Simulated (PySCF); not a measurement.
A structure optimised at PBE-D3(BJ)/def2-SVP, used in a PySCF frequency run:

```
Si
F 1 1.6457
H 1 1.5035 2 107.82
C 1 1.8753 3 111.34 2 -117.64
H 4 1.1086 1 111.03 3 61.95
H 4 1.1092 5 107.97 1 -121.86
H 4 1.1098 5 107.93 6 -116.58
C 1 1.8971 3 110.29 2 119.56
H 8 1.1117 1 107.84 3 -154.73
H 8 1.1139 9 106.33 1 115.44
C 8 1.5230 9 110.30 10 117.49
H 11 1.1076 8 112.45 9 -53.84
H 11 1.1080 12 108.19 8 123.71
Cl 11 1.8102 12 106.31 13 113.76
```

### Question
Write its SMILES and formula.

### Answer
C[Si@H](F)CCCl, C3H8ClFSi

### Question
What are its rotational constants (standard atomic weights)?

### Answer
4.1989, 1.2021, 1.0013 GHz
